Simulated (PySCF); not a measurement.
Gas-phase reaction: CH3CF3 ⇌ CH2CF2 + HF

Computed with PySCF (xtb for GFN2) and rigid-rotor harmonic-oscillator thermochemistry at 1 bar. † marks an energy on the PBE0/def2-TZVP geometry and frequencies; other levels use their own. MP2 freezes the core. All species are closed-shell singlets. B3LYP is the form with VWN-RPA correlation. MP2 isn't extrapolated to the basis-set limit.

```json
[
 {"level": "B3LYP/def2-TZVP†", "ΔH°(298 K), kJ": "[?]"},
 {"level": "BLYP/def2-TZVP†", "ΔH°(298 K), kJ": "110"},
 {"level": "GFN2-xTB", "ΔH°(298 K), kJ": "169"},
 {"level": "M06-2X/def2-TZVP†", "ΔH°(298 K), kJ": "144"},
 {"level": "MP2/def2-TZVPP†", "ΔH°(298 K), kJ": "[?]"},
 {"level": "PBE/def2-SVP", "ΔH°(298 K), kJ": "172"},
 {"level": "PBE0/def2-QZVP†", "ΔH°(298 K), kJ": "137"},
 {"level": "PBE0/def2-SVP†", "ΔH°(298 K), kJ": "[?]"},
 {"level": "LDA/def2-TZVP†", "ΔH°(298 K), kJ": "[?]"}
]
```

Question: Fill in the missing entries.

Answer: 
- B3LYP/def2-TZVP†, ΔH°(298 K), kJ: 126
- MP2/def2-TZVPP†, ΔH°(298 K), kJ: 133
- PBE0/def2-SVP†, ΔH°(298 K), kJ: 180
- LDA/def2-TZVP†, ΔH°(298 K), kJ: 171
